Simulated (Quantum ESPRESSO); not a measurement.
**K₂LiSbCl₆: field gradients at the nuclei**

```xyz
10
Lattice="0.0000 5.2206 5.2206 5.2206 0.0000 5.2206 5.2206 5.2206 0.0000" Properties=species:S:1:pos:R:3 pbc="T T T"
K      7.8309     7.8309     7.8309
K      2.6103     2.6103     2.6103
Li     5.2206     5.2206     5.2206
Sb     0.0000     0.0000     0.0000
Cl     2.6509     5.2206     5.2206
Cl     7.7902     5.2206     5.2206
Cl     5.2206     2.6509     5.2206
Cl     5.2206     7.7902     5.2206
Cl     5.2206     5.2206     2.6509
Cl     5.2206     5.2206     7.7902
```
The cell comes from the Materials Project (a computed structure). It is K2LiSbCl6 in Fm-3m; whether this form has been observed was not checked. Stability against distortions was not tested.

Principal values are ordered |Vxx| ≤ |Vyy| ≤ |Vzz|, η = (Vxx − Vyy)/Vzz, and C_Q = eQVzz/h is given by its size. Cores are frozen. Against all-electron runs on small test molecules, this scheme's |Vzz| missed by −3 to −9 % on Cl. Static lattice: thermal averaging is not included.

Quadrupole moments taken as inputs (sizes, barn, from the tables of PySCF and pymatgen): ³⁹K 0.0585, ⁷Li 0.0401, ¹²¹Sb 0.543, ³⁵Cl 0.0817.

### Question
What do the calculations give at each independent site (field gradients by the PAW reconstruction of the field gradient on a scalar-relativistic PBE ground state (a modified build of Quantum ESPRESSO, JTH datasets), 25 Ha, k-mesh 4×4×4 through Γ)?

### Answer
```tsv
site	site symmetry	Vzz (10²¹ V/m²)	η_Q	∣C_Q∣ (MHz)
K (atoms 1, 2)	-43m	0	–	0 (³⁹K)
Li (atom 3)	m-3m	0	–	0 (⁷Li)
Sb (atom 4)	m-3m	0	–	0 (¹²¹Sb)
Cl (atoms 5, 6, 7, 8, 9, 10)	4mm	10.79	0.00	21.3 (³⁵Cl)
```
